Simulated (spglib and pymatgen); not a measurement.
**GdHfF7: one structure**

Space group P2₁ (No. 4); a = 6.074 Å, b = 5.726 Å, c = 8.241 Å, α = γ = 90.00°, β = 102.26°

```json
[
 {"atom": "Gd", "site": "2a", "symmetry": "1", "x": "0.3423", "y": "0.8005", "z": "0.3125"},
 {"atom": "Hf", "site": "2a", "symmetry": "1", "x": "0.8107", "y": "0.2911", "z": "0.2248"},
 {"atom": "F", "site": "2a", "symmetry": "1", "x": "0.4500", "y": "0.1133", "z": "0.4743"},
 {"atom": "F", "site": "2a", "symmetry": "1", "x": "0.0654", "y": "0.0715", "z": "0.2283"},
 {"atom": "F", "site": "2a", "symmetry": "1", "x": "0.0376", "y": "0.5472", "z": "0.2391"},
 {"atom": "F", "site": "2a", "symmetry": "1", "x": "0.4513", "y": "0.0040", "z": "0.7882"},
 {"atom": "F", "site": "2a", "symmetry": "1", "x": "0.2424", "y": "0.7997", "z": "0.0209"},
 {"atom": "F", "site": "2a", "symmetry": "1", "x": "0.1356", "y": "0.7906", "z": "0.5282"},
 {"atom": "F", "site": "2a", "symmetry": "1", "x": "0.6188", "y": "0.0056", "z": "0.2145"}
]
```

**Question.** Which reflections appear in the electron diffraction pattern down [112]?

**Answer.** one of each Friedel pair, out to 0.80 1/Å (kinematic intensities, thin crystal, no double diffraction; above 0.5 % of the strongest):

| hkl | g (1/Å) | d (Å) | I (%) |
|---|---|---|---|
| 1 -1 0 | 0.243 | 4.121 | 100 |
| 1 1 -1 | 0.256 | 3.910 | 14 |
| 2 0 -1 | 0.333 | 2.999 | 26 |
| 0 2 -1 | 0.371 | 2.697 | 1.1 |
| 2 -2 0 | 0.485 | 2.060 | 35 |
| 2 2 -2 | 0.512 | 1.955 | 16 |
| 3 -1 -1 | 0.524 | 1.908 | 42 |
| 3 1 -2 | 0.543 | 1.843 | 2.8 |
| 1 -3 1 | 0.572 | 1.748 | 7.4 |
| 1 3 -2 | 0.589 | 1.698 | 15 |
| 4 0 -2 | 0.667 | 1.500 | 1.6 |
| 0 4 -2 | 0.741 | 1.349 | 15 |
| 4 -2 -1 | 0.746 | 1.341 | 14 |
| 3 3 -3 | 0.767 | 1.303 | 3.2 |
| 4 2 -3 | 0.780 | 1.282 | 2.8 |
| 2 -4 1 | 0.797 | 1.255 | 4.1 |

The structure is the DFT-relaxed one (GGA, GGA+U or r2SCAN) of Materials Project entry mp-1212387. Analysis: spglib and pymatgen, 0.01 Å.
